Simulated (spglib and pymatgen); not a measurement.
CaSi in Cmcm

Space group Cmcm (No. 63); a = 4.5549 Å, b = 10.6913 Å, c = 3.9054 Å, α = β = γ = 90.00°

| atom | site | symmetry | x | y | z |
|---|---|---|---|---|---|
| Ca | 4c | m2m | 0.0000 | 0.1385 | 0.7500 |
| Si | 4c | m2m | 0.0000 | 0.5685 | 0.2500 |

**Question.** Decompose the zone-centre vibrations into irreducible representations and say which are IR or Raman active.

**Answer.** Point group mmm, 4 atoms in the primitive cell, 12 modes. Γ = 2Ag + 2B1g + 2B3g + 2B1u + 2B2u + 2B3u. Acoustic: B1u + B2u + B3u. IR active: B1u + B2u + B3u. Raman active: 2Ag + 2B1g + 2B3g. Silent: none. (Labels as in phonopy's character tables, standard setting.)

**Question.** Can this crystal be polar, piezoelectric or chiral, and how many independent tensor components has it?

**Answer.** 
| Item | Value |
|---|---|
| Point group | mmm |
| Centre of inversion | yes |
| Chiral (Sohncke) group | no |
| Spontaneous polarisation | forbidden |
| Dielectric tensor | 3 independent; non-zero ε11, ε22, ε33 |
| Piezoelectric tensor | all zero |
| Elastic tensor | 9 independent; non-zero C11, C12, C13, C22, C23, C33, C44, C55, C66 |

(Cartesian frame: a along x, b in the xy plane; Voigt indices.)

The structure is the DFT-relaxed one (GGA, GGA+U or r2SCAN) of Materials Project entry mp-1563. Worked out with spglib and pymatgen to 0.01 Å.
